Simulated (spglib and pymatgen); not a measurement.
GaNi in Pm-3m

```cif
data_GaNi
_chemical_formula_sum 'Ga1 Ni1'
_space_group_name_H-M_alt 'Pm-3m'
_space_group_IT_number 221
_space_group_name_Hall '-P 4 2 3'
_cell_length_a 2.87758
_cell_length_b 2.87758
_cell_length_c 2.87758
_cell_angle_alpha 90.000
_cell_angle_beta 90.000
_cell_angle_gamma 90.000
loop_
_atom_site_label
_atom_site_type_symbol
_atom_site_symmetry_multiplicity
_atom_site_Wyckoff_symbol
_atom_site_fract_x
_atom_site_fract_y
_atom_site_fract_z
_atom_site_occupancy
Ga1 Ga 1 a 0.00000 0.00000 0.00000 1
Ni1 Ni 1 b 0.50000 0.50000 0.50000 1
```

How many optical modes are there at Γ, of which symmetry, and which show in IR and Raman spectra?

Point group m-3m, 2 atoms in the primitive cell, 6 modes. Γ = 2T1u. Acoustic: T1u. IR active: T1u. Raman active: none. Silent: none. (Labels as in phonopy's character tables, standard setting.)

The structure is the DFT-relaxed one (GGA, GGA+U or r2SCAN) of Materials Project entry mp-1941. (spglib and pymatgen; tolerance 0.01 Å.)
